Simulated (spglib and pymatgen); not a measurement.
# EuGa$_{2}$ in P6/mmm

```cif
data_EuGa2
_chemical_formula_sum 'Eu1 Ga2'
_space_group_name_H-M_alt 'P6/mmm'
_space_group_IT_number 191
_space_group_name_Hall '-P 6 2'
_cell_length_a 4.26967
_cell_length_b 4.26967
_cell_length_c 4.55334
_cell_angle_alpha 90.000
_cell_angle_beta 90.000
_cell_angle_gamma 120.000
loop_
_atom_site_label
_atom_site_type_symbol
_atom_site_symmetry_multiplicity
_atom_site_Wyckoff_symbol
_atom_site_fract_x
_atom_site_fract_y
_atom_site_fract_z
_atom_site_occupancy
Eu1 Eu 1 a 0.00000 0.00000 0.00000 1
Ga1 Ga 2 d 0.33333 0.66667 0.50000 1
```

Q: Decompose the zone-centre vibrations into irreducible representations and say which are IR or Raman active.

A: Point group 6/mmm, 3 atoms in the primitive cell, 9 modes. Γ = B1g + E2g + 2A2u + 2E1u. Acoustic: A2u + E1u. IR active: A2u + E1u. Raman active: E2g. Silent: B1g. (Labels as in phonopy's character tables, standard setting.)

Structure: Materials Project mp-21168, relaxed with DFT. By spglib and pymatgen, symprec 0.01 Å.
